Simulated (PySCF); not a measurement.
Gas-phase reaction: 3 Se(CH₃)₂ + 4 CH₃ ⇌ 3 H₂Se + 2 CH₃C(CH₃)₂CH₃

Energies from PySCF (xtb for GFN2), thermal terms from the rigid-rotor harmonic-oscillator model, ideal gas at 1 bar. † marks an energy on the PBE0/def2-TZVP geometry and frequencies; other levels use their own. Open shells (unrestricted): CH₃ (multiplicity 2); the rest are closed-shell singlets. GFN2 has no spin-polarisation term. Se: all electrons, no relativistic terms.

r2SCAN/def2-TZVP† gives ΔH°(298 K) = -755 kJ.

Question: What do PBE0/def2-TZVP, BLYP/def2-TZVP†, GFN2-xTB give?

Answer: PBE0/def2-TZVP: -799 kJ; BLYP/def2-TZVP†: -720 kJ; GFN2-xTB: -1181 kJ. For scale, ΔH°(298 K) is -755 kJ at this level, -848 kJ at ωB97M-V/def2-TZVP†, and runs from -1181 to -550 kJ over the 18 levels computed.
